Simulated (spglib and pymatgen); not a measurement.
```cif
data_CMn3Sn
_chemical_formula_sum 'Mn3 Sn1 C1'
_space_group_name_H-M_alt 'Pm-3m'
_space_group_IT_number 221
_space_group_name_Hall '-P 4 2 3'
_cell_length_a 3.89346
_cell_length_b 3.89346
_cell_length_c 3.89346
_cell_angle_alpha 90.000
_cell_angle_beta 90.000
_cell_angle_gamma 90.000
loop_
_atom_site_label
_atom_site_type_symbol
_atom_site_symmetry_multiplicity
_atom_site_Wyckoff_symbol
_atom_site_fract_x
_atom_site_fract_y
_atom_site_fract_z
_atom_site_occupancy
Mn1 Mn 3 c 0.00000 0.50000 0.50000 1
Sn1 Sn 1 a 0.00000 0.00000 0.00000 1
C1 C 1 b 0.50000 0.50000 0.50000 1
```

**Question.** Compute the powder pattern for Cu Kα radiation (λ = 1.54184 Å).

**Answer.** Simulated powder pattern, Cu Kα, λ = 1.54184 Å (kinematic, ideal powder, no thermal factors, no anomalous dispersion; the 30 strongest lines at most, above 1 %, up to 2θ = 90°):

| 2θ (°) | I/Imax (%) | hkl |
|---|---|---|
| 22.84 | 10 | (100) |
| 32.52 | 19 | (110) |
| 40.11 | 100 | (111) |
| 46.66 | 54 | (200) |
| 52.56 | 5.5 | (210) |
| 58.03 | 7.0 | (211) |
| 68.12 | 32 | (220) |
| 72.88 | 2.8 | (221)+(300) |
| 77.53 | 3.1 | (310) |
| 82.10 | 33 | (311) |
| 86.61 | 11 | (222) |

Coordinates from mp-20860 of the Materials Project (computed, not measured). Analysis: spglib and pymatgen, 0.01 Å.
